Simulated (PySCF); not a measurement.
CH3Cl2NbS, SMILES [CH3][Nb](=[S])([Cl])[Cl], multiplicity 1. Atoms are numbered in the order given.

```xyz
8

Nb    -0.1002    -0.0220     0.0000
S      0.6958    -2.0064     0.0000
Cl     0.4089     1.0666     1.9578
Cl     0.4089     1.0666    -1.9578
C     -2.2029    -0.3459     0.0000
H     -2.5052    -0.9139    -0.8957
H     -2.6966     0.6429     0.0000
H     -2.5052    -0.9139     0.8957
```

Geometry: B3LYP-D3(BJ)/def2-SVP. The spin state was assumed, not searched. The structure was generated by enumeration; whether it is a known compound was not checked. The def2 effective core potentials stand for the cores of Nb; spin–orbit coupling is left out.

The numbers are results of PBE0/def2-TZVP in PySCF, not measurements.

ESP charges are fitted to the potential on shells at 1.4 to 2.0 van der Waals radii. Atomic charges (e):

```tsv
atom	Mulliken	ESP fit
Nb1	1.16	[?]
S2	-0.37	-0.20
Cl3	-0.36	[?]
Cl4	-0.36	[?]
C5	-0.59	-0.61
H6	0.18	[?]
H7	0.16	[?]
H8	0.18	[?]
```

Problem. What belongs in the gaps? (An estimate is asked for; the answer gives what the named calculation found.)

Solution. 
- Nb1, ESP fit: 0.51
- Cl3, ESP fit: -0.13
- Cl4, ESP fit: -0.13
- H6, ESP fit: 0.19
- H7, ESP fit: 0.20
- H8, ESP fit: 0.19
